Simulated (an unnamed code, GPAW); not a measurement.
# Atomic orbitals against plane waves on 10 relaxed junctions

How near do orbital bases of three sizes come to a plane-wave transmission?

Set-up. GPAW 26.7.0 in a basis of numerical atomic orbitals with PAW setups; lead and junction are solved self-consistently in repeated cells 9 Å or more across, their Hamiltonian and overlap matrices go into Green's functions with semi-infinite leads (ASE), and T is the Landauer transmission at zero bias, at the junction cell's Fermi level, for one spin or as the mean of both where a run is spin-polarised. The reference is the unnamed code (plane waves, PAW datasets, transmission by matching layers) on the same cell, meshes and smearing; PBE throughout. sz: one function a shell; szp: with polarisation; dzp: two functions a shell with polarisation. All levels use the geometry relaxed with plane waves.

The runs side by side:

| junction | T, plane waves | dzp | szp | sz |
| --- | --- | --- | --- | --- |
| Ru chain with a Se atom bridging one bond (rebuilt) | 1.89 | 1.85 | 1.89 | 1.89 |
| In chain with two Co atoms in line (rebuilt) (short lead) | 1.4 | 1.22 | 1.11 | 1.4 |
| 1,4-phenylene between two Pd chains (rebuilt) | 1.01 | 1.01 | 0.874 | 0.933 |
| naphthalene-2,6-dithiol between two Ir chains (rebuilt) | 0.981 | 0.962 | 0.977 | 0.945 |
| Ag chain with CO on top of one atom (rebuilt) | 0.967 | 0.969 | 0.981 | 0.984 |
| C3 chain between two Rh chains | 0.848 | 0.798 | 0.853 | 0.859 |
| ethene-1,2-dithiol between two Ag chains (rebuilt) | 0.088 | 0.0138 | 0.00488 | 0.00685 |
| 4,4'-bipyridine between two Pd chains | 0.0375 | 0.032 | 0.0277 | 0.0427 |
| CN in line between two Na chains (rebuilt) | 0.00314 | 0.00391 | 0.00707 | 0.0107 |
| pentane-1,5-diamine between two Pd chains (rebuilt) | 0.00213 | 0.00188 | 0.00157 | 0.00141 |

**Reading.** Within 10 % of the plane-wave T lie 5 of 10 junctions in dzp, 4 of 10 junctions in szp and 6 of 10 junctions in sz. The median miss is 8.8 % (dzp), 17.1 % (szp) and 5.6 % (sz). The dzp basis is farthest off for ethene-1,2-dithiol between two Ag chains (rebuilt) (0.0138 against 0.088). The median miss doesn't fall at each step of the basis: errors of level position can cancel at one energy. For the 4 junctions with T under 0.1 dzp misses by a median 20 %, for the others by 2 %.

**Limits.** The two programs also differ in their PAW data, so part of each miss isn't the basis. T at one energy is a hard test where a resonance or band edge lies near. Spin-orbit coupling is left out, which matters for the heavier atoms here. Junctions whose dzp lead is shut at the Fermi level or whose end layer misses the lead by over 0.25 eV were left out, as were those with T under 1e-4 or a step of over 50 meV between the plane-wave lead's periods. Short lead: that step is over 25 meV, more than the program accepts, so the reference itself is in doubt. Rebuilt: atoms moved over 0.6 Å on relaxing, so the name is that of the start and the chain may have broken.

Wall times in the study that this comes from, which may hold more runs than are used here (k-mesh 1×1×2), on shared hosts:

| program | run | level | formula | atoms | cutoff | basis | transverse mesh | hardware | runs | wall time |
| --- | --- | --- | --- | --- | --- | --- | --- | --- | --- | --- |
| unnamed code | SCF and transmission | PBE | various | 17 to 36 | 420 eV | – | – | 4 threads of Arm Neoverse V1 | 4 | 2.2 to 75 min each |
| unnamed code | SCF and transmission | PBE, spin-polarised | In6Co | 14 | 420 eV | – | – | 4 threads of Arm Neoverse V1 | 1 | 8.5 min |
| unnamed code | SCF and transmission | PBE | H3Ir8C5S; Ag15CO; Na14CN | 16 to 34 | 420 eV | – | – | 4 threads of Arm Neoverse V2 | 3 | 85 s to 3 h each |
| unnamed code | SCF and transmission | PBE | Ag7HCS | 20 | 420 eV | – | – | 4 threads of Intel Xeon Platinum 8488C (Sapphire Rapids) | 1 | 2.5 min |
| unnamed code | SCF and transmission | PBE | H14Pd16C5N2 | 37 | 420 eV | – | – | 4 threads of Intel Xeon Platinum 8375C at 2.90GHz (Ice Lake) | 1 | 2 h |
